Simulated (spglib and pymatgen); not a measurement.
```
CELL_PARAMETERS angstrom
     10.19463     0.00000     0.00000
      0.00000    14.98397     0.00000
      0.00000     0.00000     3.44068
ATOMIC_POSITIONS crystal
  Si 0.58877 0.83998 0.00000
  Si 0.41123 0.16002 0.00000
  Si 0.08877 0.66002 0.00000
  Si 0.91123 0.33998 0.00000
  Si 0.80552 0.73216 0.50000
  Si 0.19448 0.26784 0.50000
  Si 0.30552 0.76784 0.50000
  Si 0.69448 0.23216 0.50000
  P  0.67156 0.70056 0.00000
  P  0.32844 0.29944 0.00000
  P  0.17156 0.79944 0.00000
  P  0.82844 0.20056 0.00000
  P  0.75948 0.93727 0.00000
  P  0.24052 0.06273 0.00000
  P  0.25948 0.56273 0.00000
  P  0.74052 0.43727 0.00000
  P  0.87447 0.88018 0.50000
  P  0.12553 0.11982 0.50000
  P  0.37447 0.61982 0.50000
  P  0.62553 0.38018 0.50000
  P  0.95915 0.62354 0.50000
  P  0.04085 0.37646 0.50000
  P  0.45915 0.87646 0.50000
  P  0.54085 0.12354 0.50000
```

Q: Give the reciprocal lattice vectors (with 2π) and the volume of the Brillouin zone.

A: rows in 1/Å:
```
0.6163  0.0000  0.0000
0.0000  0.4193  0.0000
0.0000  0.0000  1.8261
```

Zone volume 0.4720 Å⁻³.

Q: How many irreducible k-points remain of a Γ-centred 4×4×10 mesh, with time reversal?

A: 54 of 160.

Coordinates from mp-9996 of the Materials Project (computed, not measured). Worked out with spglib and pymatgen to 0.01 Å.
